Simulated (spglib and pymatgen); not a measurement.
This cell was written in a non-standard basis with a shifted origin.

```yaml
crystal:
  lattice:
    - [12.80232, -7.39142, -8.62664]
    - [4.26744, -7.39142, -8.62664]
    - [4.26744, 7.39142, 0.00000]
  atoms:
    - { symbol: Hf, position: [0.76747, 0.43914, 0.58877] }
    - { symbol: Hf, position: [0.47562, 0.63407, 0.10309] }
    - { symbol: Hf, position: [0.46185, 0.24476, 0.70001] }
    - { symbol: Hf, position: [0.36439, 0.24530, 0.40870] }
    - { symbol: Hf, position: [0.47562, 0.63407, 0.68624] }
    - { symbol: Hf, position: [0.36439, 0.24530, 0.99185] }
    - { symbol: Hf, position: [0.87870, 0.82791, 0.70001] }
    - { symbol: Hf, position: [0.05877, 0.05092, 0.10309] }
    - { symbol: Hf, position: [0.95236, 0.95579, 0.55552] }
    - { symbol: Hf, position: [0.33113, 0.57702, 0.55552] }
    - { symbol: Hf, position: [0.18432, 0.02229, 0.58877] }
    - { symbol: Hf, position: [0.87870, 0.82791, 0.28316] }
    - { symbol: Hf, position: [0.91195, 0.49620, 0.51511] }
    - { symbol: Hf, position: [0.76747, 0.43914, 0.00562] }
    - { symbol: Hf, position: [0.29073, 0.11742, 0.13634] }
    - { symbol: Hf, position: [0.33113, 0.57702, 0.17675] }
    - { symbol: Hf, position: [0.91195, 0.49620, 0.13634] }
    - { symbol: Hf, position: [0.78124, 0.82845, 0.99185] }
    - { symbol: Re, position: [0.62154, 0.53661, 0.34593] }
    - { symbol: Re, position: [0.65211, 0.25604, 0.20565] }
    - { symbol: Re, position: [0.26183, 0.14632, 0.81536] }
    - { symbol: Re, position: [0.98126, 0.92689, 0.20565] }
    - { symbol: Re, position: [0.26183, 0.14632, 0.48621] }
    - { symbol: Re, position: [0.59098, 0.81717, 0.48621] }
    - { symbol: Re, position: [0.98126, 0.92689, 0.87650] }
    - { symbol: Re, position: [0.12154, 0.53661, 0.84593] }
    - { symbol: Si, position: [0.70488, 0.70327, 0.92926] }
    - { symbol: Si, position: [0.53821, 0.36994, 0.76260] }
```

Problem. What is the symmetry of this crystal? Give space group, standard cell and sites.

Solution. Hexagonal, point group 6/mmm, Pearson symbol hP28; the primitive cell holds 28 atoms. Sites, in one of the equivalent choices of origin:

Space group P6₃/mmc (No. 194); a = b = 8.535 Å, c = 8.627 Å, α = β = 90.00°, γ = 120.00°

```json
[
 {"atom": "Hf", "site": "12k", "symmetry": ".m.", "x": "0.1944", "y": "0.3888", "z": "0.0485"},
 {"atom": "Hf", "site": "6h", "symmetry": "mm2", "x": "0.5404", "y": "0.0808", "z": "0.2500"},
 {"atom": "Si", "site": "2c", "symmetry": "-6m2", "x": "0.3333", "y": "0.6667", "z": "0.2500"},
 {"atom": "Re", "site": "6h", "symmetry": "mm2", "x": "0.2194", "y": "0.1097", "z": "0.2500"},
 {"atom": "Re", "site": "2a", "symmetry": "-3m.", "x": "0.0000", "y": "0.0000", "z": "0.0000"}
]
```

Coordinates from mp-1193862 of the Materials Project (computed, not measured). By spglib and pymatgen, symprec 0.01 Å.
